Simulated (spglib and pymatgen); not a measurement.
# Gd₂ZnPtO₆ in P2₁/c

Space group P2₁/c (No. 14); a = 5.366 Å, b = 5.769 Å, c = 9.361 Å, α = 90.00°, β = 124.73°, γ = 90.00°

| atom | site | symmetry | x | y | z |
|---|---|---|---|---|---|
| Gd | 4e | 1 | 0.2286 | 0.4248 | 0.2507 |
| Zn | 2d | -1 | 0.5000 | 0.0000 | 0.5000 |
| Pt | 2a | -1 | 0.0000 | 0.0000 | 0.0000 |
| O | 4e | 1 | 0.3650 | 0.0420 | 0.2481 |
| O | 4e | 1 | 0.1231 | 0.1989 | 0.4413 |
| O | 4e | 1 | 0.7463 | 0.1910 | 0.0561 |

Q: Expand the sites to the full conventional cell.

A: 20 atoms, in fractional coordinates:

```
atom       x       y       z
----  ------  ------  ------
Gd    0.2286  0.0752  0.7507
Gd    0.2286  0.4248  0.2507
Gd    0.7714  0.5752  0.7493
Gd    0.7714  0.9248  0.2493
Zn    0.5000  0.0000  0.5000
Zn    0.5000  0.5000  0.0000
Pt    0.0000  0.0000  0.0000
Pt    0.0000  0.5000  0.5000
O     0.3650  0.0420  0.2481
O     0.3650  0.4580  0.7481
O     0.6350  0.5420  0.2519
O     0.6350  0.9580  0.7519
O     0.1231  0.1989  0.4413
O     0.1231  0.3011  0.9413
O     0.8769  0.6989  0.0587
O     0.8769  0.8011  0.5587
O     0.2537  0.6910  0.4439
O     0.2537  0.8090  0.9439
O     0.7463  0.1910  0.0561
O     0.7463  0.3090  0.5561
```

Structure: Materials Project mp-1212755, relaxed with DFT. Analysis: spglib and pymatgen, 0.01 Å.
